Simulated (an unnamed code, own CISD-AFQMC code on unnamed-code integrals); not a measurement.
H2AlBCl, SMILES `[BH2][Al-][Cl]` (near-degenerate triplet) (charge -1, multiplicity 3). This triplet lies within 0.05 eV of the relaxed singlet at the level B3LYP/aug-cc-pVTZ // PBE0-D3(BJ)/def2-TZVPD (unnamed code).

Z-matrix (Å, degrees):
```
B
H 1 1.2090
H 1 1.2106 2 118.65
Al 1 2.0588 2 120.39 3 -180.00
Cl 4 2.2324 1 121.59 2 179.98
```
Charge -1, spin multiplicity 3.

Frozen-core energies in aug-cc-pVDZ from the unnamed code at a geometry from PBE0-D3(BJ)/def2-TZVPD; the HF reference has <S^2> = 2.01 and the T1 diagnostic is 0.019.

```json
[
 {"level": "HF", "energy (Ha)": "-727.31223"},
 {"level": "MP2", "energy (Ha)": "-727.60664"},
 {"level": "CCSD", "energy (Ha)": "-727.64513"},
 {"level": "CCSD(T)", "energy (Ha)": "-727.65642"}
]
```

Problem. Estimate the energies of CCSDT, phaseless AFQMC, CISD trial (own CISD-AFQMC code on the unnamed code integrals; ±0.31 mHa) and CCSDT(Q), and give each level's difference from CCSDT(Q).

Solution. 
| level | energy (Ha) | difference from CCSDT(Q) (mHa) |
|---|---|---|
| MP2 | -727.60664 | 52.19 |
| CCSD | -727.64513 | 13.71 |
| CCSD(T) | -727.65642 | 2.41 |
| CCSDT | -727.65800 | 0.83 |
| phaseless AFQMC, CISD trial (own CISD-AFQMC code on the unnamed code integrals; ±0.31 mHa) | -727.65823 | 0.60 |
| CCSDT(Q) | -727.65884 | 0.00 |
